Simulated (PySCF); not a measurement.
A run for PySCF: R-B3LYP/3-21G on C3H4O (SMILES C=CC=O), a point of a torsion scan.

```python
from pyscf import gto, scf, dft, mp
from pyscf.data.elements import chemcore

mol = gto.M(
    atom='''
    C     1.22767935    0.04393425   -0.08493622
    C     0.04124692   -0.42951103    0.26071019
    C    -1.22932675    0.19216484   -0.15658364
    O    -1.60554555    0.36015133   -1.28299719
    H     1.31826415    0.87961527   -0.75912023
    H     2.14503798   -0.38411424    0.28273930
    H    -0.06239970   -1.23910658    0.97178933
    H    -1.87378579    0.46287885    0.70855489
    ''',
    basis='3-21g',
    charge=0, spin=0, verbose=3, max_memory=1800)
mf = dft.RKS(mol, xc='b3lyp')
mf.conv_tol = 1e-8
mf.max_cycle = 100
mf.kernel()
if not mf.converged:
    mf = mf.newton().run(mf.mo_coeff, mf.mo_occ)
```

Question: Give the final energy of this run.

Answer: -190.8376 hartree.
